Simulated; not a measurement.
A run for the program: R-SVWN5/def2-TZVPP on C2H6BBr (SMILES CCBBr), a point of a torsion scan.

Input for the program:
```yaml
crystal:
  periodic: [false, false, false]
  atoms:
    - {symbol: C, position_ang: [-0.81901844, 0.73219375, -0.08892418]}
    - {symbol: C, position_ang: [-0.27075403, -0.70615060, -0.12886526]}
    - {symbol: B, position_ang: [1.18893642, -0.82407121, 0.45880386]}
    - {symbol: Br, position_ang: [1.50852746, -0.33287278, 2.22679654]}
    - {symbol: H, position_ang: [-0.82481357, 1.11681301, 0.92938866]}
    - {symbol: H, position_ang: [-1.83671702, 0.76042938, -0.47136799]}
    - {symbol: H, position_ang: [-0.20569749, 1.39069385, -0.70131819]}
    - {symbol: H, position_ang: [-0.33052960, -1.07108236, -1.15671526]}
    - {symbol: H, position_ang: [-0.95238912, -1.32857942, 0.46274145]}
    - {symbol: H, position_ang: [2.09934579, -1.22262329, -0.16373718]}
basis:
  gaussian:
    orbitals: def2-TZVPP
hamiltonian:
  xc: {name: SVWN5}
scf: {lower_state_search: off}
```

Output:

```
WARN dft: RAYON_NUM_THREADS=1 ignored (pool sized by the plan → 1); use --threads N
Functional definition: SVWN5
these checks for a lower state are left out or cut short: stability, starts, cluster_reference, orbital_swaps, neighbouring_geometries, increment
integrals: 0.14 GiB planned
1259 factors; their error is unknown
mean field: 1.05 GiB planned
mean field evaluation 1: about -72755.0127 eV, gradient 8.2e1 eV
mean field evaluation 2: about -72703.8006 eV, gradient 1.5e2 eV
mean field evaluation 4: about -72770.8070 eV, gradient 1.4e1 eV
mean field evaluation 8: about -72771.3597 eV, gradient 2.4e-1 eV
mean field evaluation 16: about -72771.3157 eV, gradient 3.9e-4 eV
mean field -72771.31570701 eV, -2674.2965260632 hartree, gradient 1.6e-6 eV, S^2 0.000000; 0 other end points of the search recorded, 0 dependent functions left out
reference -72771.31574557 eV, -2674.2965274802 hartree; 29, 29 occupied and 196, 196 virtual orbitals, 1259 factors
Total energy: -72771.31574557 eV, -2674.2965274802 hartree
Checks for a lower state left out: stability, starts, cluster_reference, orbital_swaps, neighbouring_geometries, increment
```

The run converged.

Cost: roughly 1.8 core-seconds.
